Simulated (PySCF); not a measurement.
# Worked example: dipole moment from atomic charges

C2H3ClO2Si, SMILES Cl[SiH]1OC=CO1. Atoms are numbered in the order given.

```xyz
9

Cl     2.0116    -0.4505     0.0000
Si     0.2893     0.6557     0.0000
O     -0.7458     0.2065     1.2459
C     -1.8214    -0.4309     0.6697
C     -1.8214    -0.4309    -0.6697
O     -0.7458     0.2065    -1.2459
H      0.6520     2.0825     0.0000
H     -2.5549    -0.8684     1.3448
H     -2.5549    -0.8684    -1.3448
```
Charge 0, spin multiplicity 1.

Geometry: PBE0-D3(BJ)/def2-SVP. This is a generated structure with no PubChem entry under its InChIKey; it may be hypothetical.

Charges (e) from B3LYP/def2-TZVP run with PySCF:

```
atom  Mulliken  ESP fit
----  --------  -------
Cl1     -0.214   -0.096
Si2      0.705    0.387
O3      -0.360   -0.213
C4      -0.001   -0.118
C5      -0.001   -0.118
O6      -0.360   -0.213
H7      -0.029    0.024
H8       0.130    0.174
H9       0.130    0.174
```

The dipole moment of the full density is 1.02 D.

### Question
What dipole moment does each set of point charges give, and which comes closer to that of the density?

### Answer

μ = Σ q r, and 1 e Å = 4.8032 D.
Mulliken: Σ q r = (-0.369, 0.125, 0.000) e Å, |μ| = 1.87 D.
ESP fit: Σ q r = (-0.207, 0.059, 0.000) e Å, |μ| = 1.03 D.
ESP fit comes closer in size. Point charges leave out the atoms' own dipoles (lone pairs, polarised bonds); fits to the potential absorb them, partitions of the density don't.
